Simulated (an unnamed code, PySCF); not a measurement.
Molecule: SiBr3, charge 0, multiplicity 2. It need not be the lowest isomer of its formula. 
Coordinates optimised at B3LYP-D3(BJ)/def2-TZVP (unnamed code):
```
Si
Br 1 2.2352
Br 1 2.2352 2 109.89
Br 1 2.2352 2 109.89 3 121.03
```
Charge 0, spin multiplicity 2.

Quantity: atomisation energy (electronic, to ground-state atoms), in kcal/mol. Correlated levels leave the core frozen unless marked. Open shells are spin-unrestricted. Spin-orbit coupling is left out. Frozen are the shells of the preceding noble gas and the d and f shells that filled before the atom's block. Non-relativistic. The coupled-cluster limit lacks core correlation, which all-electron functionals hold. CBS marks a two-point X^-3 extrapolation of the correlation energy; Hartree-Fock from the larger set. The bracket is a focal-point correction in the basis named.

| level | program | atomisation energy (kcal/mol) |
|---|---|---|
| r2SCAN-D3(BJ)/def2-TZVPD | unnamed code + dftd3 | 246.2 |
| PBE0/def2-TZVP | unnamed code | 237.1 |
| BHLYP-D4/def2-TZVPD | unnamed code + dftd4 | (withheld) |
| TPSSh-D4/def2-TZVPD | PySCF + dftd4 | (withheld) |
| HSE06/def2-TZVPD | unnamed code | (withheld) |
| SCS-MP2/def2-SVPD | unnamed code | 209.7 |
| RI-MP2/CBS(def2-TZVPPD,def2-QZVPPD)+[CCSD(T)-MP2]/def2-TZVPPD | unnamed code | 233.0 |

Q: Fill in the missing entries.

A: 
- BHLYP-D4/def2-TZVPD, atomisation energy (kcal/mol): 224.5
- TPSSh-D4/def2-TZVPD, atomisation energy (kcal/mol): 242.1
- HSE06/def2-TZVPD, atomisation energy (kcal/mol): 237.8
